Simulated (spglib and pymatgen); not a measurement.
Space group P-62c (No. 190); a = b = 7.1183 Å, c = 7.0239 Å, α = β = 90.00°, γ = 120.00°

| atom | site | symmetry | x | y | z |
|---|---|---|---|---|---|
| Hf | 6h | m.. | 0.6147 | 0.0240 | 0.2500 |
| Ga | 6g | .2. | 0.0000 | 0.2681 | 0.0000 |
| Pt | 4f | 3.. | 0.3333 | 0.6667 | 0.0334 |
| Pt | 2b | -6.. | 0.0000 | 0.0000 | 0.2500 |

Do the factor-group analysis of the Γ-point phonons.

Point group -6m2, 18 atoms in the primitive cell, 54 modes. Γ = 4A1' + 5A2' + 11E' + 4A1'' + 5A2'' + 7E''. Acoustic: E' + A2''. IR active: 10E' + 4A2''. Raman active: 4A1' + 10E' + 7E''. Silent: 5A2' + 4A1''. (Labels as in phonopy's character tables, standard setting.)

Structure: Materials Project mp-571609, relaxed with DFT. By spglib and pymatgen, symprec 0.01 Å.
